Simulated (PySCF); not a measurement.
C4H7FO, SMILES [C@H]1(C[C@@H](C1)O)F. Atoms are numbered in the order given.

```xyz
13

O     -1.9356    -0.7340     0.7744
C     -0.8701    -0.6846    -0.1207
C      0.5100    -0.7801     0.5374
C      0.9996     0.2594    -0.4702
F      1.8473     1.2213     0.0025
C     -0.4496     0.6789    -0.7151
H     -2.7562    -0.6787     0.2741
H     -0.9766    -1.4432    -0.9204
H      1.0129    -1.7550     0.6017
H      0.4564    -0.3206     1.5359
H      1.4672    -0.1956    -1.3597
H     -0.7194     1.4755    -0.0053
H     -0.7648     0.9565    -1.7315
```

Geometry optimised at PBE0-D3(BJ)/def2-SVP. The structure was generated by enumeration; whether it is a known compound was not checked. One conformer was computed; it need not be the lowest.

The numbers are results of PBE/def2-TZVP (PySCF), not measurements.

Atomic charges (e):

| atom | IAO | Löwdin | meta-Löwdin |
|---|---|---|---|
| O1 | -0.53 | 0.02 | -0.51 |
| C2 | 0.09 | -0.37 | 0.12 |
| C3 | … | -0.21 | -0.25 |
| C4 | … | -0.35 | 0.19 |
| F5 | -0.31 | 0.14 | -0.30 |
| C6 | … | -0.22 | -0.27 |
| H7 | 0.36 | 0.17 | 0.34 |
| H8 | 0.11 | 0.13 | 0.09 |
| H9 | … | 0.13 | 0.11 |
| H10 | … | 0.15 | 0.13 |
| H11 | … | 0.13 | 0.10 |
| H12 | … | 0.15 | 0.13 |
| H13 | … | 0.12 | 0.11 |

What belongs in the gaps? (The exact figures need the calculation; the answer reports its results.)


- C3, IAO: -0.30
- C4, IAO: 0.18
- C6, IAO: -0.33
- H9, IAO: 0.14
- H10, IAO: 0.16
- H11, IAO: 0.13
- H12, IAO: 0.16
- H13, IAO: 0.14

Give the Mayer and Wiberg (Löwdin basis) orders of the bonds. (An estimate is asked for; the answer gives what the named calculation found.)


```tsv
bond	Mayer	Wiberg
O1–C2	1.24	1.63
C2–C3	0.97	1.14
C3–C4	0.98	1.16
C4–F5	1.11	1.69
C2–C6	0.98	1.13
C4–C6	0.99	1.16
O1–H7	0.90	1.02
C2–H8	0.97	0.83
C3–H9	0.94	0.87
C3–H10	0.91	0.83
C4–H11	0.98	0.84
C6–H12	0.89	0.83
C6–H13	0.94	0.88
```
